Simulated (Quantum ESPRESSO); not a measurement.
**Converging the k-point mesh: ZnO (P3m1, 4 atoms in the cell)**

```
ZnO
1.0
    3.25975     0.00000     0.00000
   -1.62987     2.82303     0.00000
    0.00000     0.00000     5.22563
Zn O
2 2
Cartesian
  1.62988   0.94101   2.66281
  0.00000   1.88202   0.00000
  1.62988   0.94101   4.60901
  0.00000   1.88202   1.99619
```

Computed with PBE, PSlibrary PAW (PBE) pseudopotentials (plane waves; Quantum ESPRESSO).

Base settings: ecutwfc = 55 Ry; ecutrho = 330 Ry; occupations = smearing; smearing = fermi-dirac; degauss = 0.00147 Ry; potentials = {Zn: Zn.pbe-dn-kjpaw_psl.1.0.0.UPF, O: O.pbe-n-kjpaw_psl.0.1.UPF}; K_POINTS = automatic 4 4 2 0 0 0; conv_thr = 1e-10 Ry.

Only quantities that move along the ladder and can be compared are tabulated.

The count of work is k-points × plane waves × bands × iterations; it is no time. 

The starting cell has typed, rounded lattice constants, without a prior relaxation at this level. Its lattice was rescaled by up to half a per cent. One atom was moved a little off its site on purpose.

| K_POINTS | free energy less the last step's (meV/atom) | pressure (GPa) | largest difference of a force vector from the last step's (eV/Å) | count of work / last |
|---|---|---|---|---|
| automatic 2 2 1 0 0 0 | 140.94 | 1.31 | 0.084 | 0.0024 |
| automatic 2 2 2 0 0 0 | 190.44 | 3.58 | 0.151 | 0.0044 |
| automatic 3 3 2 0 0 0 | 30.53 | 2.47 | 0.021 | 0.0072 |
| automatic 4 4 2 0 0 0 | 7.30 | 2.25 | 0.005 | 0.0096 |
| automatic 5 5 3 0 0 0 | 1.91 | 2.27 | 0.001 | 0.014 |
| automatic 6 6 3 0 0 0 | 0.97 | 2.27 | 0.001 | 0.020 |
| automatic 6 6 4 0 0 0 | 0.64 | 2.27 | 0.000 | 0.029 |
| automatic 7 7 4 0 0 0 | 0.32 | 2.27 | 0.000 | 0.034 |
| automatic 8 8 5 0 0 0 | 0.17 | 2.28 | 0.000 | 0.048 |
| automatic 9 9 5 0 0 0 | 0.05 | 2.28 | 0.000 | 0.055 |
| automatic 10 10 6 0 0 0 | 0.05 | 2.28 | 0.000 | 0.087 |
| automatic 11 11 6 0 0 0 | 0.03 | 2.28 | 0.000 | 0.10 |
| automatic 12 12 7 0 0 0 | 0.01 | 2.28 | 0.000 | 0.13 |
| automatic 14 14 8 0 0 0 | 0.01 | 2.28 | 0.000 | 0.20 |
| automatic 17 17 9 0 0 0 | 0.00 | 2.28 | 0.000 | 0.31 |
| automatic 20 20 11 0 0 0 | 0.00 | 2.28 | 0.000 | 0.52 |
| automatic 25 25 14 0 0 0 | 0.00 | 2.28 | 0.000 | 1.0 |

Coarsest K_POINTS that holds the forces within 0.01 eV/Å of the last step, with all finer ones: automatic 4 4 2 0 0 0, at 0.0096 of the last step's count of work; the step before is off by 0.021 eV/Å.

Coarsest K_POINTS that holds the pressure within 0.5 GPa of the last step, with all finer ones: automatic 3 3 2 0 0 0, at 0.0072 of the last step's count of work; the step before is off by 1.3 GPa.

Coarsest K_POINTS that holds the free energy within 0.5 meV/atom of the last step, with all finer ones: automatic 7 7 4 0 0 0, at 0.034 of the last step's count of work; the step before is off by 0.64 meV/atom.
